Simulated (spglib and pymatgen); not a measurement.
The cell below is in an arbitrary setting: basis, origin, orientation and order of atoms are not standard.

```
Rb2O
1.0
   -9.73807     2.50245    -6.79921
    5.05200    -3.92132     0.77926
   -2.40232    -2.60155     2.48319
O Rb
2 4
Direct
  0.87661   0.24752   0.05593
  0.37661   0.24752   0.55593
  0.63841   0.98572   0.55593
  0.11481   0.50932   0.55593
  0.13841   0.98572   0.05593
  0.61481   0.50932   0.05593
```

### Question
Determine the space group and list the independent atoms.

### Answer
Trigonal, point group -3m, Pearson symbol hR3; the primitive cell holds 3 atoms. Sites, in one of the equivalent choices of origin:

Space group R-3m, hexagonal axes (No. 166); a = b = 4.3250 Å, c = 17.8170 Å, α = β = 90.00°, γ = 120.00°

| atom | site | symmetry | x | y | z |
|---|---|---|---|---|---|
| Rb | 6c | 3m | 0.0000 | 0.0000 | 0.2618 |
| O | 3a | -3m | 0.0000 | 0.0000 | 0.0000 |

Structure: Materials Project mp-753746, relaxed with DFT. (spglib and pymatgen; tolerance 0.01 Å.)
